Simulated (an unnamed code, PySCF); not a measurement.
Gas-phase reaction (SMILES): C[Si](F)(F)F [trifluoro(methyl)silane] + O (H2O) -> O[Si](F)(F)F + C (CH4); water cleaves one Si-C bond, a model of a ligand-exchange step.

Geometries: B3LYP-D3(BJ)/def2-TZVP minima from the unnamed code, one conformer each, not searched for the lowest. Cores are frozen in the correlated levels unless marked. Spin-orbit coupling is left out. No relativistic terms. CBS(X,Y): correlation extrapolated as X^-3; Hartree-Fock from the larger set. Thermal terms are rigid-rotor harmonic-oscillator values from B3LYP-D3(BJ) frequencies (unnamed code or PySCF) at 298.15 K and 1 atm. 1 Eh = 627.5095 kcal/mol.

```json
[
 {"species": "C[Si](F)(F)F", "E, CCSD(T)/CBS(cc-pV(T+d)Z,cc-pV(Q+d)Z) (unnamed code) (Eh)": "-628.53726", "E, wB97X-V/def2-TZVPD (unnamed code) (Eh)": "-629.17003", "H - E (Eh)": "0.05319"},
 {"species": "O (H2O)", "E, CCSD(T)/CBS(cc-pV(T+d)Z,cc-pV(Q+d)Z) (unnamed code) (Eh)": "-76.37426", "E, wB97X-V/def2-TZVPD (unnamed code) (Eh)": "-76.43464", "H - E (Eh)": "0.02495"},
 {"species": "O[Si](F)(F)F", "E, CCSD(T)/CBS(cc-pV(T+d)Z,cc-pV(Q+d)Z) (unnamed code) (Eh)": "-664.49289", "E, wB97X-V/def2-TZVPD (unnamed code) (Eh)": "-665.12636", "H - E (Eh)": "0.03005"},
 {"species": "C (CH4)", "E, CCSD(T)/CBS(cc-pV(T+d)Z,cc-pV(Q+d)Z) (unnamed code) (Eh)": "-40.45816", "E, wB97X-V/def2-TZVPD (unnamed code) (Eh)": "-40.51531", "H - E (Eh)": "0.04840"}
]
```

Q: Work out ΔE and ΔH at 298.15 K at the first level, then ΔH at the second.

A: 
1. ΔE = [(-664.49289) + (-40.45816)] - [(-628.53726) + (-76.37426)] = -0.03953 Eh = -24.8 kcal/mol at CCSD(T)/CBS(cc-pV(T+d)Z,cc-pV(Q+d)Z).
2. The terms H - E add up to 0.00031 Eh, so ΔH = (-0.03953 + (0.00031))×627.5095 = -24.6 kcal/mol.
3. At wB97X-V/def2-TZVPD the same steps give ΔE = -23.2 and ΔH = -23.0 kcal/mol, a shift of +1.6 from the first level.
4. These values are not checked against measurement here, since the tables used lack a sound gas-phase enthalpy of formation for at least one species.
